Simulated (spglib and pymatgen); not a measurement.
Film: Rb2LiMoF6, Fm-3m (No. 225), a = b = c = 8.5015 Å, α = β = γ = 90.00°.

Substrate: TiO2, P4₂/mnm (No. 136), a = b = 4.5998 Å, c = 2.9592 Å, α = β = γ = 90.00°; face (001).

### Question
Find a small coincidence cell for low-index faces of Rb2LiMoF6 on TiO2 (001), and its misfit.

### Answer
Several could match; the one computed here: lattice matching after Zur and McGill, cells up to 250 Å², about 3 % in length and 1 % in angle, strain as put on the film; geometry alone, chemistry at the interface ignored.

| film face | film meshes | substrate meshes | area (Å²) | side 1 (Å) | side 2 (Å) | angle (°) | strain 1 (%) | strain 2 (%) |
|---|---|---|---|---|---|---|---|---|
| (001) | 5 | 9 | 190.4 | 13.80 | 13.80 | 90.0 | +2.7 | +2.7 |
| (110) | none | – | – | – | – | – | – | – |
| (111) | none | – | – | – | – | – | – | – |
| (211) | none | – | – | – | – | – | – | – |

TiO2: The structure is the DFT-relaxed one (GGA, GGA+U or r2SCAN) of Materials Project entry mp-2657.

The structure is the DFT-relaxed one (GGA, GGA+U or r2SCAN) of Materials Project entry mp-1110654. Analysis: spglib and pymatgen, 0.01 Å.
